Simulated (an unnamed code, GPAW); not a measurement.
# STM contrast on 1T-SnTe2 under 1T-VClI, AB

Aim: Tersoff-Hamann images of 1T-SnTe2 under 1T-VClI, AB at several biases.

Method: unnamed-code plane waves; layer without images along its normal, relaxation of atoms and in-plane cell, with D3(BJ) dispersion; PAW set soft_1, in the first sound run; inputs show where later runs differ, in GPAW 26.7.0 and the unnamed code.

This is a report of a sequence of runs, with most program output left out.

## Step 1: Starting point

The cell holds 6 atoms: 2 Te, 1 Sn, 1 I, 1 V and 1 Cl. Cell: a = 3.784 Å, b = 3.784 Å, c = 25.358 Å, α = 90.0°, β = 90.0°, γ = 120.0°. Regions: layer 1: 1T-SnTe2, 3 atoms (2 Te and 1 Sn); layer 2: 1T-VClI, 3 atoms (1 I, 1 V and 1 Cl). Vacuum lies along c.

## Step 2: Relaxation

The atoms are relaxed first, since the surface dipole, and with it the work function, follows the positions of the outer layers.

input.yaml reads:

```yaml
crystal:
  lattice:
    - [3.78355925, 0.0, 0.0]
    - [-1.891779625, 3.2766584272, 0.0]
    - [0.0, 0.0, 25.3579135321]
  atoms:
    - { symbol: Te, position: [0.6666666667, 0.3333333333, 0.3154833693] }
    - { symbol: Sn, position: [0.0, 0.0, 0.3746827609] }
    - { symbol: Te, position: [0.3333333333, 0.6666666667, 0.4338821523] }
    - { symbol: I, position: [0.0, 0.0, 0.5640190422] }
    - { symbol: V, position: [0.3333333333, 0.6666666667, 0.6370583501], spin: 1.0 }
    - { symbol: Cl, position: [0.6666666667, 0.3333333333, 0.6845166307] }
  periodic: [true, true, false]
magnetization:
  spin_polarized: true
kpoints:
  mp_grid: { grid: [9, 9, 1] }
hamiltonian:
  xc: pbe
  dispersion: d3bj
  pseudopotentials: { kind: paw, paw: { folder: soft_1 } }
scf:
  occupations: { method: fermi_dirac, width: 0.05 }
relax:
  f_tol: 0.01
  max_steps: 90
  cell: {}
```

The run is started by

```bash
dft run input.yaml --threads 4 --pin off --max-ram 8192MiB --backend cpu --events-out ev --progress --plain --runs-dir out
```

Run time: 2.1 min. Hardware: 4 threads of Intel Xeon Platinum 8488C (Sapphire Rapids), shared host; peak memory 1.4 GiB; 8 min of CPU time.

Step by step:

```csv
step,energy less that of the first step (eV),largest force component (eV/Å),volume (Å³)
1,0.0000,4.9256,527.09
2,-1.4616,1.9069,535.39
3,-1.9178,0.6521,558.48
4,-2.0004,0.2144,577.26
5,-2.0104,0.1252,581.79
6,-2.0116,0.0293,581.13
7,-2.0118,0.0026,580.82
8*,-2.0149,0.0031,580.82
```

Relaxation steps marked * repeat the geometry before them on a plane-wave basis chosen anew for their cell, so energy and pressure can jump there.

Forces are held to the 6 operations that the run works with; a distortion that breaks them can't arise in this run.

```csv
cell as run,before,after,change
a (Å),3.784,3.972,+5.0 %
b (Å),3.784,3.972,+5.0 %
```

The atoms that moved most (Å, along periodic axes as changes of fractional coordinates times the final cell, across vacuum about the mean position):

```csv
atom,dx,dy,dz,length
Te1,0.000,0.000,-0.449,0.449
I4,0.000,0.000,0.293,0.293
Te3,0.000,0.000,0.197,0.197
Sn2,0.000,0.000,-0.127,0.127
V5,0.000,0.000,0.048,0.048
Cl6,0.000,0.000,0.039,0.039
```

The relaxed structure:

```xyz
6
Lattice="3.9717 0.0000 0.0000 -1.9859 3.4396 0.0000 0.0000 0.0000 42.5158" Properties=species:S:1:pos:R:3
Te    1.9859    1.1465    7.5505
Sn    0.0000    0.0000    9.3742
Te    0.0000    2.2931   11.1991
I     0.0000    0.0000   14.5950
V     0.0000    2.2931   16.2023
Cl    1.9859    1.1465   17.3972
```

Numbers from this step:

* free energy: -31493.5905 eV
* smearing term TS: 0.01903 eV
* magnetization: 2.973 μB
* absolute magnetization: 3.175 μB
* site moments: -2.74e-4, 4.07e-4, -0.001297, -0.04358, 2.506, -0.002283 μB
* symmetry operations: 6

Site moment by atom:

```csv
atom,site moment (μB)
Te1,0.00
Sn2,0.00
Te3,0.00
I4,-0.04
V5,2.51
Cl6,0.00
```

The relaxation lowered the energy of the cell by 2.01 eV.

## Step 3: Plane waves, PBE

The work function is the vacuum plateau of the electrostatic potential less the Fermi level; a dipole layer lets the two faces have plateaus of their own.

This step: GPAW, PAW setups; slab in vacuum (GPAW 26.7.0).

The cell differs from the one that the last finished run ended in (c 42.516 → 25.847 Å).

run.py reads:

```python
import json
import numpy as np
from ase import Atoms
from ase.dft.stm import STM
from gpaw import GPAW, PW

slab = Atoms(
    ['Te', 'Sn', 'Te', 'I', 'V', 'Cl'],
    positions=[
        [1.98586, 1.14654, 8.00000],
        [-0.00000, 0.00000, 9.82365],
        [0.00000, 2.29307, 11.64855],
        [0.00000, -0.00000, 15.04450],
        [0.00000, 2.29307, 16.65174],
        [1.98586, 1.14654, 17.84663]],
    cell=[[3.97172, -0.0, 0.0], [-1.98586, 3.43961, -0.0], [0.0, 0.0, 25.8466]],
    pbc=[True, True, False],
    magmoms=[0.0, 0.0, 0.0, 0.0, 1.0, 0.0])

slab.calc = GPAW(mode=PW(400), xc='PBE', kpts={'size': (9, 9, 1), 'gamma': True},
                 occupations={'name': 'fermi-dirac', 'width': 0.05}, nbands='200%',
                 convergence={'density': 1e-05}, maxiter=200,
                 poissonsolver={'dipolelayer': 'xy'},
                 symmetry={'tolerance': 1e-3}, txt='slab.txt')
result = {}
energy = slab.get_potential_energy()
fermi = slab.calc.get_fermi_level()
v = slab.calc.get_electrostatic_potential().mean((0, 1)) - fermi
n = slab.calc.get_pseudo_density().mean((0, 1))
L = slab.cell[2, 2]
z = np.arange(len(v)) * L / len(v)
low, high = slab.positions[:, 2].min(), slab.positions[:, 2].max()
below, above = np.interp([low - 5.8, high + 5.8], z, v)
slopes = [np.interp(x, z, np.gradient(v, z)) for x in (low - 5.8, high + 5.8)]
eps = np.array([[slab.calc.get_eigenvalues(k, s) for k in range(len(slab.calc.get_ibz_k_points()))]
                for s in range(slab.calc.get_number_of_spins())]) - fermi
top, bottom = eps[eps < 0].max(), eps[eps > 0].min()
dipole = slab.get_dipole_moment()[2]
print(f'energy {energy:.4f} eV, Fermi level {fermi:.4f} eV, dipole {dipole:.5f} e A')
print(f'potential 5.8 A off the faces, from the Fermi level: lower {below:.4f} eV, upper {above:.4f} eV')
print(f'slope of the potential there: lower {slopes[0]:.5f}, upper {slopes[1]:.5f} eV/A')
print(f'nearest levels on the mesh: {top:.4f} and {bottom:.4f} eV')
print('magnetic moment', round(slab.get_magnetic_moment(), 3))
result.update(energy=energy, fermi=fermi, dipole=dipole, below=below, above=above, slopes=slopes, edges=[top, bottom],
              z=z.tolist(), v=v.tolist(), n=n.tolist(), positions=slab.positions.tolist(),
              forces=slab.get_forces(apply_constraint=False).tolist(), moments=slab.get_magnetic_moments().tolist())

# Images need the states of the whole zone, up to time reversal
slab.calc = slab.calc.fixed_density(symmetry={'point_group': False}, txt='states.txt', nbands='320%',
                                    convergence={'bands': 'CBM+2.3'})
stm = STM(slab)
result['stm'] = []
for bias in [-1.5, 2.0]:
    height = high + 3.5
    current = stm.get_averaged_current(bias, height)
    x, y, h = stm.scan(bias, current)
    i, f = divmod(height / L * stm.ldos.shape[2], 1)
    I = abs((1 - f) * stm.ldos[:, :, int(i)] + f * stm.ldos[:, :, int(i) + 1])
    print(f'bias {bias} V: mean current at 3.5 A {current:.4e}, corrugation {np.ptp(h):.4f} A')
    result['stm'].append(dict(bias=bias, current=current, h=(h - high).tolist(), I=I.tolist()))
json.dump(result, open('result.json', 'w'))
```

The run is started by

```bash
OMP_NUM_THREADS=1 OPENBLAS_NUM_THREADS=1 python run.py
```

Numbers from this step:

```yaml
dipole_along_the_normal: -0.004115 e·Å
levels_nearest_the_fermi_level_on_the_mesh: -0.1281, 0.03743 eV from the Fermi level
upper_work_function: 4.822 eV
lower_work_function: 4.775 eV
site_moments: -2.02e-4, 4.15e-4, -0.001054, -0.04540, 2.520, -0.008230 μB
corrugation_minus_1p5: 0.5039 Å
corrugation_2: 0.1006 Å
sum_of_the_site_moments: 2.466 μB
```

The electrostatic potential energy of an electron (without an applied field's), less the Fermi level, planar mean oscillates, so the rows of the table below give means over windows of 1 Å about each position, cut where the curve ends. Its maxima inside the range that stand out by 2 % of the span (Å: eV): 8.9: -3.09, 10.8: -3.14, 13.4: 3.72, 15.9: -4.03, 17.2: -5.51. Its minima: 8.0: -15.5, 9.8: -13.7, 11.6: -15.6, 15.1: -17.1, 16.7: -8.65, 17.8: -12.0.

Electrostatic potential energy of an electron (without an applied field's), less the Fermi level, planar mean against z; means over each step:

```csv
z (Å),"electrostatic potential energy of an electron (without an applied field's), less the Fermi level, planar mean (eV)"
0,4.78
1,4.78
2,4.78
3,4.78
4,4.77
5,4.76
6,4.50
7,0.667
8,-12.0
9,-5.20
10,-10.4
11,-6.70
12,-9.15
13,2.81
14,0.719
15,-13.2
16,-5.79
17,-7.12
18,-7.28
19,3.67
20,4.78
21,4.82
22,4.82
23,4.82
24,4.82
25,4.82
```

The pseudo valence density, planar mean oscillates, so the rows of the table below give means over windows of 1 Å about each position, cut where the curve ends. Its maxima inside the range that stand out by 2 % of the span (Å: e/Å³): 7.5: 0.238, 9.9: 1.03, 12.1: 0.231, 14.6: 0.273, 16.6: 1.13. Its minima: 8.0: 0.0879, 11.6: 0.0893, 13.4: 0.0390, 15.1: 0.146.

The pseudo valence density, planar mean by z; means over each step:

```csv
z (Å),"pseudo valence density, planar mean (e/Å³)"
4,4.5e-5
5,7.6e-4
6,0.0122
7,0.129
8,0.178
9,0.348
10,0.729
11,0.263
12,0.176
13,0.0752
14,0.136
15,0.226
16,0.468
17,0.728
18,0.339
19,0.0695
20,0.00273
21,9.9e-5
```

Tip height over the top atom over a1 and a2. Sample bias -1.5 V, constant current at the mean current 3.5 Å over the top atom.

Ten even steps from '0' (3.25 Å) to '9' (3.75 Å):
```
00012334455443321000
00112333444333211000
11122323333232211111
22223222222232222232
33322222222223333333
43322222222233444444
54332222223345555555
54432222234456666666
65432222345677777777
65432223456778888877
64322223467888998887
54323234577899999877
53322335678899998876
43222345678999998765
32112345678999987654
21112345678898876543
10012345678888765432
00013345677877654331
00012345677776543210
00012345566655432100
```
Columns: a1 from 0 to 0.95; rows upwards: a2 from 0 to 0.95.

Local density of states summed over the bias window over a1 and a2. Sample bias -1.5 V, constant height 3.5 Å over the top atom.

Ten even steps from '_' (1.45 × 1e-6 arbitrary) to '@' (5.31 × 1e-6 arbitrary):
```
______..::::::----====----::::::..______
____....::::::::------::::::::....______
........::::..::::::::..::::............
::..::::::..............::::::..::::::::
::::::::................::::::::::::::::
--::::........::........::::------------
----::::....::::....::::----============
==----::..........::----==++++++**++++++
++==--::........::--==++****########****
++==--::......::--==++**##%%%%@@%%%%##**
++--::........::--++**##%%@@@@@@@@%%##**
==--::::::::::--==**##%%@@@@@@@@@@%%##**
--::::::::::::--++**%%@@@@@@@@@@@@%%**++
--::::..::::--==++##%%@@@@@@@@@@%%##++==
::::....::::--==++##@@@@@@@@@@@@##++==--
::......::::--==**##%%@@@@@@%%##**==--::
..____..::::--==++##%%%%%%%%##++==--::::
______..::::--==++**######**++==--::::..
______..::::--==++********++==--::::..__
______..::::----==++++++==----::::..____
```
Columns: a1 from 0 to 0.95; rows upwards: a2 from 0 to 0.95.

Tip height over the top atom over a1 and a2. Sample bias 2 V, constant current at the mean current 3.5 Å over the top atom.

Values in Å, 12 rows by 16 columns, each cell a mean:
```
3.460 3.465 3.469 3.472 3.487 3.506 3.510 3.506 3.506 3.509 3.500 3.482 3.471 3.468 3.462 3.458
3.464 3.470 3.471 3.472 3.487 3.504 3.514 3.515 3.506 3.493 3.479 3.471 3.471 3.467 3.460 3.457
3.477 3.479 3.480 3.479 3.487 3.499 3.506 3.503 3.489 3.481 3.480 3.479 3.478 3.479 3.480 3.478
3.504 3.506 3.504 3.503 3.495 3.485 3.490 3.500 3.503 3.504 3.506 3.503 3.504 3.509 3.508 3.504
3.512 3.509 3.514 3.515 3.498 3.493 3.508 3.515 3.509 3.512 3.516 3.515 3.516 3.517 3.516 3.516
3.504 3.505 3.512 3.505 3.491 3.502 3.512 3.506 3.504 3.515 3.522 3.524 3.526 3.524 3.522 3.517
3.511 3.509 3.499 3.482 3.486 3.504 3.512 3.512 3.519 3.528 3.537 3.543 3.541 3.533 3.525 3.517
3.508 3.495 3.479 3.473 3.488 3.505 3.514 3.518 3.527 3.539 3.549 3.552 3.543 3.530 3.521 3.516
3.486 3.475 3.471 3.472 3.485 3.503 3.514 3.519 3.531 3.543 3.548 3.545 3.532 3.521 3.514 3.505
3.467 3.468 3.467 3.469 3.489 3.509 3.515 3.519 3.528 3.532 3.532 3.526 3.518 3.514 3.503 3.481
3.459 3.460 3.457 3.465 3.490 3.506 3.513 3.518 3.521 3.522 3.521 3.516 3.507 3.496 3.476 3.460
3.461 3.458 3.458 3.468 3.485 3.503 3.514 3.512 3.508 3.513 3.514 3.505 3.485 3.471 3.459 3.457
```
Columns: a1 from 0 to 0.95; rows upwards: a2 from 0 to 0.95.

Local density of states summed over the bias window over a1 and a2. Sample bias 2 V, constant height 3.5 Å over the top atom.

Values in units of 1e-5 arbitrary, 12 rows by 16 columns, each cell a mean:
```
1.3 1.3 1.3 1.3 1.4 1.4 1.4 1.4 1.4 1.4 1.4 1.4 1.3 1.3 1.3 1.3
1.3 1.3 1.3 1.3 1.4 1.4 1.4 1.4 1.4 1.4 1.3 1.3 1.3 1.3 1.3 1.3
1.3 1.3 1.3 1.3 1.4 1.4 1.4 1.4 1.4 1.4 1.4 1.3 1.3 1.3 1.3 1.3
1.4 1.4 1.4 1.4 1.4 1.4 1.4 1.4 1.4 1.4 1.4 1.4 1.4 1.4 1.4 1.4
1.4 1.4 1.4 1.4 1.4 1.4 1.4 1.4 1.4 1.4 1.4 1.4 1.4 1.4 1.4 1.4
1.4 1.4 1.4 1.4 1.4 1.4 1.4 1.4 1.4 1.4 1.5 1.5 1.5 1.5 1.5 1.4
1.4 1.4 1.4 1.4 1.4 1.4 1.4 1.4 1.4 1.5 1.5 1.5 1.5 1.5 1.5 1.4
1.4 1.4 1.3 1.3 1.4 1.4 1.4 1.4 1.5 1.5 1.5 1.6 1.5 1.5 1.5 1.4
1.4 1.3 1.3 1.3 1.4 1.4 1.4 1.4 1.5 1.5 1.5 1.5 1.5 1.4 1.4 1.4
1.3 1.3 1.3 1.3 1.4 1.4 1.4 1.4 1.5 1.5 1.5 1.5 1.4 1.4 1.4 1.3
1.3 1.3 1.3 1.3 1.4 1.4 1.4 1.4 1.5 1.5 1.5 1.4 1.4 1.4 1.3 1.3
1.3 1.3 1.3 1.3 1.4 1.4 1.4 1.4 1.4 1.4 1.4 1.4 1.4 1.3 1.3 1.3
```
Columns: a1 from 0 to 0.95; rows upwards: a2 from 0 to 0.95.

Force by atom:

```csv
atom,x (eV/Å),y (eV/Å),z (eV/Å),size
Te1,0.0000,0.0000,-0.0704,0.0704
Sn2,0.0000,0.0000,-0.0409,0.0409
Te3,0.0000,0.0000,-0.0477,0.0477
I4,0.0000,0.0000,-0.0007,0.0007
V5,0.0000,0.0000,0.0874,0.0874
Cl6,0.0000,0.0000,0.0737,0.0737
```

The potential is flat to 2.2e-5 eV/Å where it is read, so the vacuum is wide enough. The geometry is the other program's minimum (found with a dispersion term); here the largest force on a free atom is 0.087 eV/Å.

## Step 4: A second plane-wave code

A second program with its own datasets checks the number independently.

This step: unnamed-code plane waves; slab in vacuum with a dipole correction; PAW set soft_1 (unnamed code).

input.yaml reads:

```yaml
crystal:
  lattice:
    - [3.9717173663, 0.0, 0.0]
    - [-1.9858586831, 3.4396081358, 0.0]
    - [0.0, 0.0, 42.5158270661]
  atoms:
    - { symbol: Te, position: [0.6666666667, 0.3333333333, 0.1775934058] }
    - { symbol: Sn, position: [0.0, 0.0, 0.2204868367] }
    - { symbol: Te, position: [0.3333333333, 0.6666666667, 0.2634095942] }
    - { symbol: I, position: [0.0, 0.0, 0.3432845364] }
    - { symbol: V, position: [0.3333333333, 0.6666666667, 0.3810880813], spin: 1.0 }
    - { symbol: Cl, position: [0.6666666667, 0.3333333333, 0.4091925783] }
magnetization:
  spin_polarized: true
kpoints:
  mp_grid: { grid: [9, 9, 1] }
hamiltonian:
  xc: pbe
  pseudopotentials: { kind: paw, paw: { folder: soft_1 } }
scf:
  occupations: { method: fermi_dirac, width: 0.05 }
efield:
  axis: 3
  dipole_correction: true
  ramp_width: 0.05
output:
  forces: true
  write_potential: true
  write_density: true
  volumetric_format: npy
  elf: true
```

The run is started by

```bash
dft run input.yaml --threads 4 --pin off --max-ram 8192MiB --backend cpu --events-out ev --progress --plain --runs-dir out
```

Elapsed: 21 s, on 4 threads; peak memory 1.4 GiB; 80 s of CPU time.

Numbers from this step:

```
free energy             : -31491.7163 eV
site moments            : -2.75e-4, 4.08e-4, -0.001298, -0.04358, 2.506, -0.002282 μB
upper work function     : 4.826 eV
lower work function     : 4.764 eV
dipole along the normal : -0.004691 e·Å
dipole field            : -0.001461 V/Å
vacuum level above      : 4.032 eV
vacuum level below      : 3.969 eV
```

(Part 1 of 2 ends here.)

[Logs are printed without paths, hosts, clocks, repeated set-up lines and the standing remarks that a program may print on its own settings, such as how far it seeks lower states.]

[Hosts, paths, dates, database ids (printed as entryN), source tags and the programs' standing remarks are cut or masked in the printed files.]
